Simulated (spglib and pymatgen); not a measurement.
**Ba$_{3}$SmInS$_{6}$ structure problem**

Space group R-3c, hexagonal axes (No. 167); a = 12.283 Å, b = 12.283 Å, c = 14.043 Å, α = 90.00°, β = 90.00°, γ = 120.00°

| atom | site | symmetry | x | y | z |
|---|---|---|---|---|---|
| Ba | 18e | .2 | 0.3803 | 0.3803 | 0.2500 |
| Sm | 6a | 32 | 0.0000 | 0.0000 | 0.2500 |
| In | 6b | -3. | 0.0000 | 0.0000 | 0.0000 |
| S | 36f | 1 | 0.1842 | 0.1571 | 0.1159 |

Q: List the strongest reflections for Cu Kα radiation (λ = 1.54184 Å).

A: Simulated powder pattern, Cu Kα, λ = 1.54184 Å (kinematic, ideal powder, no thermal factors, no anomalous dispersion; the 30 strongest lines at most, above 1 %, up to 2θ = 90°):

```
2θ (°)  d (Å)  I/Imax (%)                      hkl
------  -----  ----------  -----------------------
14.42   6.141          18               (1 1 -2 0)
20.95   4.240          13               (2 0 -2 2)
23.90   3.723          64               (1 1 -2 3)
25.12   3.546         100               (3 0 -3 0)
30.51   2.930          44               (0 2 -2 4)
30.97   2.887          43               (1 3 -4 1)
32.93   2.720         9.7               (3 1 -4 2)
33.90   2.644          44               (2 1 -3 4)
34.95   2.568          49               (2 2 -4 3)
38.46   2.340          11                   (0006)
38.79   2.321         9.0               (4 1 -5 0)
39.08   2.305          16               (2 3 -5 2)
39.12   2.302          10               (1 2 -3 5)
44.24   2.047          13               (3 3 -6 0)
44.50   2.036          11               (5 0 -5 2)
45.25   2.004          44               (3 2 -5 4)
45.59   1.990         9.0               (2 4 -6 1)
46.49   1.953          16    (3 0 -3 6)+(0 3 -3 6)
50.14   1.819          16               (0 5 -5 4)
51.55   1.773          14               (6 0 -6 0)
53.82   1.703          12               (5 2 -7 0)
57.16   1.611          11               (1 6 -7 1)
62.54   1.485          12    (5 3 -8 2)+(0 7 -7 2)
65.50   1.425          10               (2 3 -5 8)
66.57   1.405         8.4               (6 1 -7 5)
67.12   1.395          23    (3 5 -8 4)+(7 0 -7 4)
69.41   1.354          11               (5 0 -5 8)
76.63   1.243         8.1               (0 8 -8 4)
84.29   1.149          11    (5 3 -8 8)+(0 7 -7 8)
87.85   1.111         9.8  (3 0 -3 12)+(0 3 -3 12)
```

Coordinates from mp-1191360 of the Materials Project (computed, not measured). (spglib and pymatgen; tolerance 0.01 Å.)
